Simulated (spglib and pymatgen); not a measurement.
A powder of Li₂CeP₂ is trigonal.

Simulated powder pattern, Fe Kα, λ = 1.93735 Å (kinematic, ideal powder, no thermal factors, no anomalous dispersion; the 18 strongest lines at most, above 1 %, up to 2θ = 90°):

| 2θ (°) | I/Imax (%) |
|---|---|
| 16.77 | 90 |
| 31.24 | 33 |
| 33.90 | 5.1 |
| 35.66 | 100 |
| 46.77 | 64 |
| 51.87 | 4.3 |
| 55.60 | 30 |
| 58.50 | 22 |
| 61.81 | 24 |
| 65.16 | 4.6 |
| 66.73 | 5.2 |
| 67.82 | 16 |
| 71.34 | 3.6 |
| 75.52 | 16 |
| 79.49 | 7.8 |
| 79.93 | 7.1 |
| 87.85 | 9.9 |

**Question.** What lattice and cell parameters give these lines?

**Answer.** Centring P, a = b = 4.154 Å, c = 6.644 Å, α = β = 90.00°, γ = 120.00°. Lines: 16.77° (0001), 31.24° (1 0 -1 0), 33.90° (0002), 35.66° (0 1 -1 1)+(1 0 -1 1), 46.77° (0 1 -1 2)+(1 0 -1 2), 51.87° (0003), 55.60° (1 1 -2 0), 58.50° (1 1 -2 1), 61.81° (1 0 -1 3)+(0 1 -1 3), 65.16° (2 0 -2 0), 66.73° (1 1 -2 2), 67.82° (2 0 -2 1)+(0 2 -2 1), 71.34° (0004), 75.52° (2 0 -2 2)+(0 2 -2 2), 79.49° (1 1 -2 3), 79.93° (1 0 -1 4)+(0 1 -1 4), 87.85° (0 2 -2 3)+(2 0 -2 3). The structure behind the pattern has space group P-3m1 (No. 164); the lines alone need not fix it.

Structure: Materials Project mp-9912, relaxed with DFT. Worked out with spglib and pymatgen to 0.01 Å.
